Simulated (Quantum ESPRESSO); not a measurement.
Field gradients of CsGaH₄ from a PBE PAW density (pw.x of a modified build of Quantum ESPRESSO, JTH datasets) with the all-electron reconstruction of Petrilli and co-workers. The input of pw.x:

```
&CONTROL
  calculation = 'scf'
  prefix = 'x'
  pseudo_dir = './pseudo'
  outdir = './out'
  tprnfor = .true.
/
&SYSTEM
  ibrav = 0
  nat = 12
  ntyp = 3
  ecutwfc = 60
  ecutrho = 240
  occupations = 'fixed'
  nbnd = 30
/
&ELECTRONS
  conv_thr = 1e-11
/
ATOMIC_SPECIES
Cs 132.905 Cs.GGA_PBE-JTH.UPF
Ga 69.723 Ga.GGA_PBE-JTH.UPF
H 1.008 H.GGA_PBE-JTH.UPF
CELL_PARAMETERS angstrom
    5.564580000000     0.000000000000     0.000000000000
    0.000000000000     5.564580000000     0.000000000000
    0.000000000000     0.000000000000     7.774180000000
ATOMIC_POSITIONS crystal
Cs     0.500000000000     0.500000000000     0.000000000000
Cs     0.000000000000     0.000000000000     0.500000000000
Ga     0.000000000000     0.000000000000     0.000000000000
Ga     0.500000000000     0.500000000000     0.500000000000
H      0.000000000000     0.766630000000     0.882190000000
H      0.733370000000     0.500000000000     0.382190000000
H      0.000000000000     0.233370000000     0.882190000000
H      0.266630000000     0.500000000000     0.382190000000
H      0.500000000000     0.733370000000     0.617810000000
H      0.233370000000     0.000000000000     0.117810000000
H      0.500000000000     0.266630000000     0.617810000000
H      0.766630000000     0.000000000000     0.117810000000
K_POINTS automatic
4 4 3 0 0 0
```
The geometry is a computed Materials Project entry, not a measured one. It is CsGaH4 in P4₂/nmc; whether this form has been observed was not checked. Stability against distortions was not tested. Forces on the atoms reach 0.11 eV/Å at this level.

Vzz is the sum of three terms, each taken along its main axis: the smooth valence density, the ions (nucleus and frozen core) with the augmentation charges of all other spheres, and the all-electron minus smooth density in the atom's own sphere. The split hangs on the datasets.  Cores are frozen. Against all-electron runs on small test molecules, this scheme's |Vzz| missed by −3 to +1 % on H. Cs had no test against all-electron runs. Spin–orbit coupling is left out, a limit on Cs.

| site | smooth valence density | ions and other spheres | own sphere | Vzz (a.u.) |
|---|---|---|---|---|
| Cs (atoms 1, 2) | -0.003 | 0.003 | [?] | [?] |
| H (atoms 5, 6, 7, 8, 9, 10, …) | -0.206 | 0.306 | [?] | [?] |

### Question
Fill in the missing entries.

### Answer

- Cs (atoms 1, 2), own sphere: -0.068
- Cs (atoms 1, 2), Vzz (a.u.): -0.068
- H (atoms 5, 6, 7, 8, 9, 10, …), own sphere: 0.000
- H (atoms 5, 6, 7, 8, 9, 10, …), Vzz (a.u.): 0.099
